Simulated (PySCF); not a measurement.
Gas-phase reaction: 2 GaH + 2 F → 2 GaF + H₂

Energies from PySCF, thermal terms from the rigid-rotor harmonic-oscillator model, ideal gas at 1 bar. † marks an energy on the PBE0/def2-TZVP geometry and frequencies; other levels use their own. 6-31G* has spherical d functions here. Open shells (unrestricted): F (multiplicity 2); the rest are closed-shell singlets. Spin-orbit splitting is ignored; it lowers the true energy and changes the entropy of F. Ga: all electrons, no relativistic terms. GaH: computed as isolated molecules; such fragments, hydroxides, amides, oligomers or adducts are transient or little studied in the gas.

HF/6-31G* gives ΔH°(298 K) = -732 kJ.

What do M06-2X/def2-TZVP†, LDA/def2-TZVP†, PBE0/def2-SVP† give?

M06-2X/def2-TZVP†: -1054 kJ; LDA/def2-TZVP†: -1212 kJ; PBE0/def2-SVP†: -1009 kJ. For scale, ΔH°(298 K) is -732 kJ at this level, -1041 kJ at ωB97M-V/def2-TZVP†, and runs from -1212 to -732 kJ over the 20 levels computed († marks an energy on the PBE0/def2-TZVP geometry).
